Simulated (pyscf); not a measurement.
Thermochemistry of product channels of O=PH (SMILES O=P) + PH₃ (SMILES P) on the singlet surface, in kcal/mol, from CCSD(T)/def2-TZVPP + ΔMP2(QZVPP) energies (ideal gas, 1 atm, RRHO with modes under 100 cm⁻¹ raised to 100, one conformer, R ln 2 for rigid chiral ones). Single points on ωB97X-D3(BJ)/def2-SVP structures (PySCF, gas phase). MP2 and CC: frozen core, UHF for open shells. ΔMP2 is the change of the MP2 total energy from the triple- to the quadruple-zeta basis.

```
products                   ΔE  ΔH(298 K)  ΔG(298 K)  ΔG(600 K)
----------------------  -----  ---------  ---------  ---------
H₂P–O–PH₂ (SMILES POP)  -26.1      -23.4      -12.2       -0.9
HO–PH–PH₂ (SMILES OPP)  -31.0      -27.0      -17.0       -7.2
```

The channel to H₂P–O–PH₂ turns unfavourable between 298 and 1200 K (ΔG from -12.2 kcal/mol to +20.4 kcal/mol). The channel to HO–PH–PH₂ turns unfavourable between 298 and 1200 K (ΔG from -17.0 kcal/mol to +11.1 kcal/mol).

These are energies of the channels, which say nothing of barriers. The CCSD(T) − MP2 part came from the unnamed code, without density fitting, on the same reference.
